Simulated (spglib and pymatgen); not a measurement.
Space group I4/mmm (No. 139); a = b = 4.0587 Å, c = 9.5962 Å, α = β = γ = 90.00°

```tsv
atom	site	symmetry	x	y	z
Pr	2a	4/mmm	0.0000	0.0000	0.0000
Si	4e	4mm	0.0000	0.0000	0.3672
Ni	4d	-4m2	0.0000	0.5000	0.2500
```

Task: Expand the sites to the full conventional cell.

Result: 10 atoms, in fractional coordinates:

| atom | x | y | z |
|---|---|---|---|
| Pr | 0.0000 | 0.0000 | 0.0000 |
| Pr | 0.5000 | 0.5000 | 0.5000 |
| Si | 0.0000 | 0.0000 | 0.3672 |
| Si | 0.0000 | 0.0000 | 0.6328 |
| Si | 0.5000 | 0.5000 | 0.1328 |
| Si | 0.5000 | 0.5000 | 0.8672 |
| Ni | 0.0000 | 0.5000 | 0.2500 |
| Ni | 0.0000 | 0.5000 | 0.7500 |
| Ni | 0.5000 | 0.0000 | 0.2500 |
| Ni | 0.5000 | 0.0000 | 0.7500 |

Coordinates from mp-4439 of the Materials Project (computed, not measured). (spglib and pymatgen; tolerance 0.01 Å.)
